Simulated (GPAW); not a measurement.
Input and output of a self-consistent single point for CsCaH3 (Pm-3m, 5 atoms in the cell) (GPAW).

Method: LDA (Perdew-Wang 92), GPAW PAW datasets LDA (gpaw-data 1.0.1) (plane waves; GPAW 25.7.0).

```xyz
5
Lattice="4.6212 0.0000 0.0000 0.0000 4.6212 0.0000 0.0000 0.0000 4.6212" Properties=species:S:1:pos:R:3 pbc="T T T"
Cs     0.0000     0.0000     0.0000
Ca     2.3106     2.3106     2.3106
H      2.3106     0.0000     2.3106
H      0.0000     2.3106     2.3106
H      2.3106     2.3106     0.0000
```

Reference input (self-consistent single point, DFT PBEsol, plane waves, GPAW PAW datasets PBEsol (made by gpaw-setup)): mode = pw; ecut = 800 eV; xc = PBEsol; kpts = 6 6 6; mesh shift (steps) = 0 0 0; occupations.name = fermi-dirac; occupations.width = 0.01 eV; nbands = -4; convergence.density = 1e-05 e/electron; convergence.bands = -2; symmetry.symmorphic = false; symmetry.tolerance = 0.0005. This run's input differs from it in these lines:

```diff
@@ -16,3 +16,3 @@
 calc = GPAW(mode={'name': 'pw', 'ecut': 800},
-            xc='PBEsol',
+            xc='LDA',
             kpts={'size': (6, 6, 6), 'gamma': True},
```

Its files differ too (potentials: GPAW PAW datasets LDA (gpaw-data 1.0.1)).

Output (repeated stretches shortened):

```
     iter     time        total  log10-change:
                         energy   eigst   dens
iter:   1 --:--:--   -17.848757   +0.69
iter:   2 --:--:--   -17.626592   +0.14  -0.89
iter:   3 --:--:--   -16.087300   -0.25  -0.93
iter:   4 --:--:--   -15.996914   -0.73  -1.36
iter:   5 --:--:--   -16.042401   -1.34  -1.59
iter:   6 --:--:--   -15.991208   -1.56  -1.58
iter:   7 --:--:--   -15.990940   -1.67  -2.30
iter:   8 --:--:--   -15.993431c  -1.39  -2.23
iter:   9 --:--:--   -15.990708c  -1.60  -2.28
iter:  10 --:--:--   -15.990688c  -1.66  -3.22
iter:  11 --:--:--   -15.990741c  -1.83  -3.28
   [... lines left out ...]
iter:  23 --:--:--   -15.990601c  -1.94  -4.40
iter:  24 --:--:--   -15.990601c  -1.87  -4.41
iter:  25 --:--:--   -15.990600c  -2.11  -5.05c
iter:  26 --:--:--   -15.990600c  -2.19  -5.45c
iter:  27 --:--:--   -15.990600c  -2.41  -5.49c
iter:  28 --:--:--   -15.990600c  -2.37  -5.53c
iter:  29 --:--:--   -15.990600c  -2.67  -5.59c
   [... 43 lines left out ...]
iter:  73 --:--:--   -15.990600c  -6.78  -12.05c
iter:  74 --:--:--   -15.990600c  -6.94  -12.47c
iter:  75 --:--:--   -15.990600c  -7.02  -12.60c
iter:  76 --:--:--   -15.990600c  -7.19  -12.60c
iter:  77 --:--:--   -15.990600c  -7.48c -12.63c
Converged after 77 iterations.

Dipole moment: (0.000000, 0.000000, 0.000000) |e|*Ang

Energy contributions relative to reference atoms: (reference = -230137.064995)

Kinetic:         +8.703748
Potential:       -7.563921
External:        +0.000000
XC:             -16.515257
Entropy (-ST):   -0.000000
Local:           -0.615170
SIC:             +0.000000
--------------------------
Free energy:    -15.990600
Extrapolated:   -15.990600

Showing only first 2 kpts
 Kpt  Band  Eigenvalues  Occupancy
  0     9      1.10886    2.00000
  0    10      1.10886    2.00000
  0    11      7.12216    0.00000
  0    12      7.12216    0.00000

  1     9      1.17313    2.00000
  1    10      1.18899    2.00000
  1    11      7.02943    0.00000
  1    12      7.02943    0.00000

Fermi level: 2.52405

Gap: 2.822 eV
Transition (v -> c):
   [... lines left out ...]
Energy (eV): -15.9906

Forces in eV/Ang:
  0 Cs    0.00000    0.00000    0.00000
  1 Ca   -0.00000   -0.00000   -0.00000
  2 H    -0.00000   -0.00000    0.00000
  3 H     0.00000   -0.00000   -0.00000
  4 H     0.00000    0.00000    0.00000

Stress tensor:
     0.014060    -0.000000     0.000000
    -0.000000     0.014060     0.000000
     0.000000     0.000000     0.014060
Stress (GPa, Voigt): [ 2.2526  2.2526  2.2526  0.      0.     -0.    ]
```

The run converged in 77 iterations. GPAW prints stress with tension positive. Against the reference run the pressure goes from -1.10 to -2.25 GPa and the gap on the mesh goes from 2.964 to 2.822 eV.

The starting cell comes from a database of computed structures (which also holds hypothetical and non-ambient phases and stackings), without a prior relaxation at this level.

Cost on one core of a shared machine: roughly 80 s.
